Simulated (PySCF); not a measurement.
CF3I, triplet, at the geometry of the source list (a higher spin typed on purpose: for a closed-shell molecule this is an excited state) (all electrons, no relativity) (in this run its highest filled SCF level lies above zero, so its values depend strongly on the basis, on diffuse functions most of all). Base run: PySCF with B3LYP/STO-3G.

The PySCF input:
```python
from pyscf import gto, scf, dft

mol = gto.M(
    atom='''
F    -0.627000    1.209400   -0.234200
C    -0.153100   -0.002500   -0.006600
F    -0.659100   -0.440200    1.132400
F    -0.562700   -0.798900   -0.977500
I     2.001800    0.032300    0.086000
''',
    basis='sto-3g',
    charge=0,
    spin=2,
    verbose=3,
)

mf = dft.UKS(mol)
mf.xc = 'b3lyp'
mf.kernel()
```

The base run was repeated with changes; each row names its change, and settings that it needs were set with it.

| change | basis functions | E (Eh) | HOMO (eV) | dipole (D) |
|---|---|---|---|---|
| base | 47 | -7185.39497 | 1.24 | 0.83 |
| basis = x2c-SVPall; relativity = spin-free X2C; nucleus = Gaussian (with nucmod='G') | 92 | -7452.37168 | -3.51 | 1.80 |
| basis = x2c-TZVPall; relativity = spin-free X2C; nucleus = Gaussian (with nucmod='G') | 184 | -7453.57061 | -3.89 | 1.79 |
| basis = x2c-SVPall; relativity = spin-free X2C | 92 | -7452.55016 | -3.51 | 1.80 |
| basis = jorge-DZP-DKH; relativity = spin-free X2C; nucleus = Gaussian (with nucmod='G') | 108 | -7447.74110 | -3.87 | 1.74 |
| basis = x2c-SVPall; relativity = none | 92 | -7064.77624 | -4.10 | 1.22 |
| basis = jorge-DZP-DKH; relativity = spin-free X2C | 108 | -7447.94338 | -3.87 | 1.74 |
| basis = x2c-TZVPall; relativity = spin-free X2C | 184 | -7453.77263 | -3.89 | 1.79 |
| basis = jorge-DZP-DKH; relativity = none | 108 | -7181.78712 | -3.93 | 1.67 |
| basis = x2c-TZVPall; relativity = none | 184 | -7104.96521 | -3.95 | 1.70 |

Total energies compare only within one method and basis.

Open shells are given as the SCF converged; they aren't shown to be the lowest states, and a large step between rows can be another state.

Basis sets contracted for a relativistic Hamiltonian are a mismatch without it, so the rows without relativity aren't non-relativistic limits. No row has spin-orbit coupling; sets with core potentials leave out the core electrons.
